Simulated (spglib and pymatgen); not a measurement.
A powder of MnAl$_{2}$O$_{4}$ is cubic.

Simulated powder pattern, Cu Kα, λ = 1.54184 Å (kinematic, ideal powder, no thermal factors, no anomalous dispersion; the 18 strongest lines at most, above 1 %, up to 2θ = 90°):

```csv
2θ (°),I/Imax (%)
30.89,69
36.40,100
44.26,11
48.47,7.4
54.95,20
58.59,46
64.38,52
73.11,6.7
76.27,11
81.45,1.1
84.52,1.3
89.61,12
```

Task: Index the lines and give the lattice centring and cell parameters.

Result: With 1/d² = (h² + k² + l²)/a², the values of sin²θ stand in the ratios 8 : 11 : 16 : 19 : 24 : 27 : 32 : 40 : 43 : 48 : 51 : 56. Centring F, a = 8.1867 Å, b = 8.1867 Å, c = 8.1867 Å, α = 90.00°, β = 90.00°, γ = 90.00°. Lines: 30.89° (220), 36.40° (311), 44.26° (400), 48.47° (331), 54.95° (422), 58.59° (511)+(333), 64.38° (440), 73.11° (620), 76.27° (533), 81.45° (444), 84.52° (711)+(551), 89.61° (642). The structure behind the pattern has space group Fd-3m, origin choice 1 (No. 227); the lines alone need not fix it.

The structure is the DFT-relaxed one (GGA, GGA+U or r2SCAN) of Materials Project entry mp-755882. Worked out with spglib and pymatgen to 0.01 Å.
